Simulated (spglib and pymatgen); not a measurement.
Film: H4BrN, P4/nmm, origin choice 1 (No. 129), a = b = 5.7149 Å, c = 4.1067 Å, α = β = γ = 90.00°.

Substrate: MgO, Fm-3m (No. 225), a = b = c = 4.1940 Å, α = β = γ = 90.00°; face (110).

Question: Find a small coincidence cell for low-index faces of H4BrN on MgO (110), and its misfit.

Answer: One answer among several that fit: lattice matching after Zur and McGill, cells up to 250 Å², about 3 % in length and 1 % in angle, strain as put on the film; geometry alone, chemistry at the interface ignored.

| film face | film meshes | substrate meshes | area (Å²) | side 1 (Å) | side 2 (Å) | angle (°) | strain 1 (%) | strain 2 (%) |
|---|---|---|---|---|---|---|---|---|
| (001) | none | – | – | – | – | – | – | – |
| (100) | 6 | 11 | 136.8 | 9.84 | 13.91 | 90.0 | -1.7 | -1.2 |
| (110) | 3 | 8 | 99.5 | 4.19 | 23.72 | 90.0 | +2.1 | -2.2 |
| (101) | none | – | – | – | – | – | – | – |

MgO: Coordinates from mp-1265 of the Materials Project (computed, not measured).

The structure is the DFT-relaxed one (GGA, GGA+U or r2SCAN) of Materials Project entry mp-23675. Worked out with spglib and pymatgen to 0.01 Å.
